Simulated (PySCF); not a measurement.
Gas-phase reaction: GeCl4 + GeH2 ⇌ 2 GeHCl + 2 Cl

Method: PySCF energies (xtb for GFN2) plus ideal-gas RRHO corrections (1 bar). † marks an energy on the PBE0/def2-TZVP geometry and frequencies; other levels use their own. MP2 and CCSD(T) freeze the core. 6-31G* has spherical d functions here. Open shells (unrestricted): Cl (multiplicity 2, electronic degeneracy 6); the rest are closed-shell singlets. GFN2 has no spin-polarisation term. Spin-orbit splitting is ignored; it lowers the true energy and changes the entropy of Cl. B3LYP is the form with VWN-RPA correlation. Ge: all electrons, no relativistic terms. GeH2, GeHCl: computed as isolated molecules; such fragments, hydroxides, amides, oligomers or adducts are transient or little studied in the gas. MP2 isn't extrapolated to the basis-set limit; its ΔH°(298 K) is 603.8 kJ in def2-SVP and 646.6 kJ in def2-TZVPP. CCSD(T) isn't extrapolated to the basis-set limit; its ΔH°(298 K) is 559.3 kJ in def2-SVP and 597.1 kJ in def2-TZVPP. The harmonic model lacks anharmonicity and excited electronic states, which grow with temperature; levels with a mode under 35 cm⁻¹ are left out.

```tsv
level	ΔE electronic, kJ	ΔH°(298 K), kJ	ΔS°(298 K), J/K	ΔG°(1800 K), kJ
B3LYP/6-31G*	521	517	295	-2
CCSD(T)/def2-SVP†	564	559	296	38
GFN2-xTB	500	494	283	-4
HF/6-31G*	409	405	300	-124
HF/def2-TZVP†	448	444	296	-77
MP2/def2-TZVPP†	651	647	296	125
PBE/def2-TZVP†	593	588	296	67
PBE0/def2-QZVP†	598	594	296	72
PBE0/def2-SVP†	601	596	296	75
ωB97M-V/def2-TZVP†	609	604	296	83
```
ΔH° is lowest at HF/6-31G* and highest at MP2/def2-TZVPP†. No reference value is set beside these.
